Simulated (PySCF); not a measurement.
Ge₂H₅, SMILES [GeH2][GeH3] (connectivity only; charge and spin as stated), charge +1, multiplicity 1.

Geometry optimised at B3LYP-D3(BJ)/def2-TZVP. The multiplicity is an assumed one; other spin states were not compared. The isomer is the one that the SMILES or the coordinates give; other isomers of the formula were not compared.

Computed with PBE0/def2-TZVPD (PySCF).

The molecule is in vacuum.

Q: Estimate the frontier levels, gap, dipole moment and polarisability. (The exact figures need the calculation; the answer reports its results.)

A: 
| Item | Result |
|---|---|
| highest occupied level | -14.23 eV |
| lowest empty level | -9.10 eV |
| orbital gap | 5.13 eV |
| dipole moment about the centre of nuclear charge | 1.87 D |
| mean static polarisability | 57.7 bohr³ (8.55 Å³) |
| polarisability, principal values | 44.8, 52.5, 75.7 bohr³ |
